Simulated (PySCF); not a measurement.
Gas-phase reaction: BI3 + B2H6 + 3 O = 3 HI + B3O3H3

Energies from PySCF (xtb for GFN2), thermal terms from the rigid-rotor harmonic-oscillator model, ideal gas at 1 bar. † marks an energy on the PBE0/def2-TZVP geometry and frequencies; other levels use their own. MP2 and CCSD(T) freeze the core. Open shells (unrestricted): O (multiplicity 3, electronic degeneracy 9); the rest are closed-shell singlets. GFN2 has no spin-polarisation term. Spin-orbit splitting is ignored; it lowers the true energy and changes the entropy of O. I: scalar-relativistic def2 core potential, no spin-orbit coupling. MP2 isn't extrapolated to the basis-set limit; its ΔH°(298 K) is -1892.9 kJ in def2-SVP and -1903.2 kJ in def2-TZVPP. CCSD(T) isn't extrapolated to the basis-set limit; its ΔH°(298 K) is -1816.5 kJ in def2-SVP and -1830.1 kJ in def2-TZVPP. The harmonic model lacks anharmonicity and excited electronic states, which grow with temperature; levels with a mode under 35 cm⁻¹ are left out. Soft modes under 120 cm⁻¹ make the harmonic entropy rough for BI3.

| level | ΔE electronic, kJ | ΔH°(298 K), kJ | ΔS°(298 K), J/K | ΔG°(1800 K), kJ |
|---|---|---|---|---|
| BLYP/def2-TZVP† | -1921 | -1918 | -161 | -1604 |
| CCSD(T)/def2-TZVPP† | -1833 | -1830 | -161 | -1516 |
| GFN2-xTB | -2950 | -2944 | -162 | -2628 |
| MP2/def2-SVP† | -1896 | -1893 | -161 | -1579 |
| PBE/def2-SVP | -1974 | -1971 | -162 | -1653 |
| PBE0/def2-TZVP | -1838 | -1835 | -161 | -1521 |
| LDA/def2-TZVP† | -2198 | -2195 | -161 | -1881 |
| ωB97M-V/def2-TZVP† | -1900 | -1897 | -161 | -1583 |
ΔH° is lowest at GFN2-xTB and highest at CCSD(T)/def2-TZVPP†. No reference value is set beside these.
